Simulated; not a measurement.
# MgS in CdS: predicting the transmission of holes through a thicker layer

**Method.** Plane waves with PAW datasets, r2SCAN. A layer of MgS (zinc blende 001) is set into CdS (zinc blende 001), which serves as both leads, on a net of side 4.2 Å (strains of 0.0 and +4.2 % against typed lattice constants near PBE's; against this functional's own they differ, even in sign), with spacings from relaxations of each crystal; the joins are as laid, not relaxed. T is the transmission of one spin for holes 0.15 eV into the lead's valence band (from the first grid energy with a channel), at the zone centre across the current, summed over the channels open there; d is the cell's length less the lead's stretch. The valence offset, layer less lead, is −0.76 eV between the band edges, whatever their valley.

Runs in hand:

```tsv
stack (planes)	d (Å)	T
CdS 12 / MgS 2	2.71	0.894
CdS 12 / MgS 6	7.94	0.112
CdS 12 / MgS 8	10.55	0.0405
```

Q: A further stack, CdS 12 / MgS 10, has d = 13.16 Å. Fit T ∝ exp(−βd) to the rows shown and predict its T.

**Worked fit.** Take y = ln T: −0.11, −2.19 and −3.21. The means are d = 7.07 Å and y = −1.84; Σ(Δd Δy) = −12.59 and Σ(Δd)² = 31.88, so the slope is −0.395 Å⁻¹ (β = 0.395 Å⁻¹). At d = 13.16 Å, y = −1.84 − 0.395 × 6.09 = −4.24, or T = 0.0144.

**The withheld run.** The run gave T = 0.0139. The prediction is 1.03 times that, a miss under 10 %.

Caveats: The energy is tied to a grid of 0.06 eV, and to each cell's own Fermi level, so its depth in the band drifts by up to a step between stacks, which bends ln T. Semilocal functionals make gaps too small, often by an eV or more, which enters masses, offsets and β. No spin-orbit coupling. Series are chosen for lead steps under 40 meV (30 for wells), a barrier that blocks and a steady trend in the rows shown; the data set holds 236 series of this kind, and not all pass.

Wall times in the study that this comes from, which may hold more runs than are used here (r2SCAN), all on 4 threads of Arm Neoverse V2, shared host:

| run | formula | atoms | k-mesh | cutoff | runs | wall time |
| --- | --- | --- | --- | --- | --- | --- |
| cell relaxation | CdS | 4 | 6×6×4 | 500 eV | 1 | 14 s |
| SCF and bands | CdS | 4 | 6×6×4 | 500 eV | 1 | 13 s |
| cell relaxation | MgS | 4 | 6×6×4 | 500 eV | 1 | 8.6 s |
| SCF and bands | MgS | 4 | 6×6×6 | 500 eV | 1 | 8.4 s |
| SCF and transmission | MgCd6S7 | 14 | 6×6×1 | 500 eV | 1 | 42 s |
| SCF and transmission | MgCd2S3 | 18 | 6×6×1 | 500 eV | 1 | 65 s |
| SCF and transmission | Mg2Cd3S5 | 20 | 6×6×1 | 500 eV | 1 | 62 s |
| SCF, transmission and DOS | Mg5Cd6S11 | 22 | 6×6×1 | 500 eV | 2 | 91 to 94 s each |
| align-bands (post-processing) | Mg5Cd6S11 | 22 | – | – | 1 | 0.07 s |
| relaxation of atoms | Mg5Cd6S11 | 22 | 6×6×1 | 500 eV | 1 | 2.4 min |

[Logs are printed without paths, hosts, clocks, repeated set-up lines and the standing remarks that a program may print on its own settings, such as how far it seeks lower states.]
